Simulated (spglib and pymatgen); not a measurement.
```
Sr3Co(CN)3
1.0
    8.71568     0.00000     0.00000
   -4.35784     7.54800     0.00000
    0.00000     0.00000     5.43335
Sr Co C N
6 2 6 6
Direct
  0.93460   0.62715   0.25000
  0.06540   0.37285   0.75000
  0.30745   0.93460   0.75000
  0.69255   0.06540   0.25000
  0.37285   0.30745   0.25000
  0.62715   0.69255   0.75000
  0.33333   0.66667   0.25000
  0.66667   0.33333   0.75000
  0.30292   0.85151   0.25000
  0.69708   0.14849   0.75000
  0.45141   0.30292   0.75000
  0.54859   0.69708   0.25000
  0.14849   0.45141   0.25000
  0.85151   0.54859   0.75000
  0.27247   0.97688   0.25000
  0.72753   0.02312   0.75000
  0.29559   0.27247   0.75000
  0.70441   0.72753   0.25000
  0.02312   0.29559   0.25000
  0.97688   0.70441   0.75000
```

Q: Give the reciprocal lattice vectors (with 2π) and the volume of the Brillouin zone.

A: rows in 1/Å:
```
0.7209  0.4162  0.0000
0.0000  0.8324  0.0000
0.0000  0.0000  1.1564
```

Zone volume 0.6940 Å⁻³.

Q: Reduce the Γ-centred 6×6×8 Monkhorst–Pack mesh by symmetry and time reversal: how many points are left?

A: 40 of 288.

Q: Which high-symmetry points and path would a band plot use?

A: This is not unique; one that fits is the path of Hinuma et al. (seekpath, lattice type hP2): Γ–M, M–K, K–Γ, Γ–A, A–L, L–H, H–A, L–M, H–K.

```tsv
point	k1	k2	k3
Γ	0.0000	0.0000	0.0000
M	0.5000	0.0000	0.0000
K	0.3333	0.3333	0.0000
A	0.0000	0.0000	0.5000
L	0.5000	0.0000	0.5000
H	0.3333	0.3333	0.5000
```

The structure is the DFT-relaxed one (GGA, GGA+U or r2SCAN) of Materials Project entry mp-862670. By spglib and pymatgen, symprec 0.01 Å.
